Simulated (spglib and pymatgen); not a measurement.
Simulated powder pattern, Cu Kα1, λ = 1.54056 Å (kinematic, ideal powder, no thermal factors, no anomalous dispersion; the 14 strongest lines at most, above 1 %, up to 2θ = 90°):

```json
[
 {"2θ (°)": "21.82", "I/Imax (%)": "27"},
 {"2θ (°)": "36.01", "I/Imax (%)": "78"},
 {"2θ (°)": "42.50", "I/Imax (%)": "100"},
 {"2θ (°)": "44.49", "I/Imax (%)": "9.9"},
 {"2θ (°)": "51.84", "I/Imax (%)": "2.7"},
 {"2θ (°)": "56.89", "I/Imax (%)": "8.1"},
 {"2θ (°)": "64.73", "I/Imax (%)": "30"},
 {"2θ (°)": "69.19", "I/Imax (%)": "30"},
 {"2θ (°)": "76.36", "I/Imax (%)": "21"},
 {"2θ (°)": "80.55", "I/Imax (%)": "6.7"},
 {"2θ (°)": "87.43", "I/Imax (%)": "14"}
]
```

**Question.** To which candidate does the pattern belong?
A. HfO2, Fm-3m (No. 225), a = b = c = 5.0322 Å, α = β = γ = 90.00°
B. HfCr2, Fd-3m, origin choice 1 (No. 227), a = b = c = 7.0492 Å, α = β = γ = 90.00°
C. CrGe, P2₁3 (No. 198), a = b = c = 4.7675 Å, α = β = γ = 90.00°
D. Hf2Co7, C2/m (No. 12), a = 4.6310 Å, b = 8.2973 Å, c = 12.0691 Å, α = γ = 90.00°, β = 94.41°

**Answer.** B, HfCr2, Fd-3m, origin choice 1 (No. 227), a = b = c = 7.0492 Å, α = β = γ = 90.00°

Other candidates: CrGe, DFT-relaxed, Materials Project mp-20861; HfO2, DFT-relaxed, Materials Project mp-550893; Hf2Co7, DFT-relaxed, Materials Project mp-1205422.

The structure is the DFT-relaxed one (GGA, GGA+U or r2SCAN) of Materials Project entry mp-819. (spglib and pymatgen; tolerance 0.01 Å.)
